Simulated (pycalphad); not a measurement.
CALPHAD calculation (pycalphad, COST 507 light-alloy database (1999)), 1 atm. The data set is of 1999 and partly superseded. Kinetics are ignored, which matters at the lower temperatures.

Molar enthalpy of Al-19.28Ti (at.%) in equilibrium (SER reference):

| T (K) | H (kJ/mol) | phases |
|---|---|---|
| 2600 | 68.82 | liquid |
| 2480 | 64.67 | liquid |
| 2360 | 60.53 | liquid |
| 2240 | 56.38 | liquid |
| 2120 | 52.23 | liquid |
| 2000 | 48.09 | liquid |
| 1880 | 43.94 | liquid |
| 1760 | 39.81 | liquid |
| 1680 | 37.08 | liquid |
| 1640 | 35.72 | liquid |
| 1520 | 15.27 | AL3M_D022 + liquid |
| 1400 | 8.99 | AL3M_D022 + liquid |
| 1280 | 4.42 | AL3M_D022 + liquid |
| 1160 | 0.28 | AL3M_D022 + liquid |
| 1040 | -3.70 | AL3M_D022 + liquid |
| 920 | -10.07 | AL3M_D022 + fcc |
| 880 | -11.40 | AL3M_D022 + fcc |
| 800 | -13.95 | AL3M_D022 + fcc |
| 680 | -17.56 | AL3M_D022 + fcc |
| 560 | -20.99 | AL3M_D022 + fcc |

Cooling from 1640 K to 920 K, across the freezing range, releases 45.8 kJ/mol, or 1480 J/g. The slope is 34 J/(mol K) in the liquid and 33 J/(mol K) just below the solidus, where it includes any heat of precipitation. Liquidus 1623 K, solidus 938 K. Changes were sought between steps of 40 K, so a narrower field can be missed.

Database names, with the compositions (at.%) that they take in these runs: AL3M_D022: Al 74 Ti 25.
